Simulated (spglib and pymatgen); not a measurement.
An unreduced description of a crystal follows.

```
CELL_PARAMETERS angstrom
     -2.21327     5.83459    -7.42716
      5.21905    -7.78924     2.48855
     -4.13092     0.02169     1.24804
ATOMIC_POSITIONS crystal
  Au 0.79608 0.45716 0.96755
  Au 0.79608 0.14018 0.65057
  Au 0.29608 0.29867 0.30906
  Eu 0.29608 0.79867 0.80906
  Ga 0.79608 0.97274 0.98313
  Ga 0.29608 0.12460 0.63499
  Ga 0.79608 0.62460 0.63499
  Ga 0.29608 0.47274 0.98313
```

Problem. Reduce this cell to its standard setting and name the space group.

Solution. Tetragonal, point group 4/mmm, Pearson symbol tP8; the primitive cell holds 8 atoms. Sites, in one of the equivalent choices of origin:

Space group P4/mmm (No. 123); a = b = 4.315 Å, c = 8.688 Å, α = β = γ = 90.00°

| atom | site | symmetry | x | y | z |
|---|---|---|---|---|---|
| Eu | 1b | 4/mmm | 0.0000 | 0.0000 | 0.5000 |
| Ga | 4i | 2mm. | 0.0000 | 0.5000 | 0.1741 |
| Au | 2h | 4mm | 0.5000 | 0.5000 | 0.3415 |
| Au | 1a | 4/mmm | 0.0000 | 0.0000 | 0.0000 |

Structure: Materials Project mp-1212681, relaxed with DFT. Worked out with spglib and pymatgen to 0.01 Å.
